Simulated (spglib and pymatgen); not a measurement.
CsCrI₃ in Pbcn

Space group Pbcn (No. 60); a = 8.288 Å, b = 14.112 Å, c = 7.045 Å, α = 90.00°, β = 90.00°, γ = 90.00°

```tsv
atom	site	symmetry	x	y	z
Cs	4c	.2.	0.0000	0.3338	0.2500
Cr	4a	-1	0.0000	0.0000	0.0000
I	8d	1	0.2443	0.0828	0.2152
I	4c	.2.	0.0000	0.1561	0.7500
```

How many optical modes are there at Γ, of which symmetry, and which show in IR and Raman spectra?

Point group mmm, 20 atoms in the primitive cell, 60 modes. Γ = 5Ag + 7B1g + 5B2g + 7B3g + 8Au + 10B1u + 8B2u + 10B3u. Acoustic: B1u + B2u + B3u. IR active: 9B1u + 7B2u + 9B3u. Raman active: 5Ag + 7B1g + 5B2g + 7B3g. Silent: 8Au. (Labels as in phonopy's character tables, standard setting.)

The structure is the DFT-relaxed one (GGA, GGA+U or r2SCAN) of Materials Project entry mp-580597. By spglib and pymatgen, symprec 0.01 Å.
